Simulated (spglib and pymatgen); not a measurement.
An unreduced description of a crystal follows.

```
CELL_PARAMETERS angstrom
      4.94539     2.76554   -13.56924
      4.79696    -2.76554     0.00000
      0.00000    -5.53109     0.00000
ATOMIC_POSITIONS crystal
  Fe 0.93844 0.89608 0.91209
  Fe 0.76994 0.73098 0.41039
  Fe 0.43794 0.39698 0.41139
  Fe 0.10394 0.06398 0.41089
  Fe 0.26944 0.23188 0.90969
  Fe 0.60394 0.56398 0.91089
  O  0.02514 0.95078 0.18139
  O  0.02514 0.95078 0.67479
  O  0.84744 0.86108 0.13909
  O  0.36044 0.26688 0.68269
  O  0.53254 0.99338 0.66049
  O  0.00064 0.46348 0.15949
  O  0.86714 0.32958 0.65969
  O  0.69974 0.60258 0.18239
  O  0.67534 0.13458 0.16129
  O  0.50814 0.52538 0.63939
  O  0.18274 0.17718 0.64039
  O  0.18274 0.17718 0.14699
  O  0.50814 0.52538 0.12519
  O  0.36044 0.26688 0.19269
  O  0.84744 0.86108 0.62909
  O  0.69974 0.60258 0.69659
  O  0.20724 0.66448 0.66229
  O  0.34074 0.79838 0.16209
  Pr 0.35444 0.82868 0.65379
  Pr 0.85344 0.29928 0.16799
  Sr 0.02114 0.47718 0.66289
  Sr 0.18674 0.65078 0.15889
  Sr 0.68794 0.14478 0.66249
  Sr 0.51994 0.98318 0.15929
```

**Question.** What is the symmetry of this crystal? Give space group, standard cell and sites.

**Answer.** Monoclinic, point group 2/m, Pearson symbol mS60; the primitive cell holds 30 atoms. Sites, in one of the equivalent choices of origin:

Space group C2/m (No. 12); a = 9.594 Å, b = 5.531 Å, c = 13.570 Å, α = 90.00°, β = 90.63°, γ = 90.00°

```csv
atom,site,symmetry,x,y,z
Sr,4i,m,0.1676,0.0000,0.0840
Sr,4i,m,0.1652,0.0000,0.5828
Pr,4i,m,0.0076,0.5000,0.2495
Fe,4i,m,0.1665,0.0000,0.8340
Fe,2d,2/m,0.0000,0.5000,0.5000
Fe,2b,2/m,0.0000,0.5000,0.0000
Fe,4i,m,0.1667,0.0000,0.3345
O,8j,1,0.4328,0.2429,0.0958
O,8j,1,0.0960,0.2533,0.4212
O,8j,1,0.2297,0.2550,0.2435
O,4i,m,0.1790,0.5000,0.0714
O,4i,m,0.0144,0.0000,0.7368
O,4i,m,0.3519,0.0000,0.3967
```

Structure: Materials Project mp-1218794, relaxed with DFT. Analysis: spglib and pymatgen, 0.01 Å.
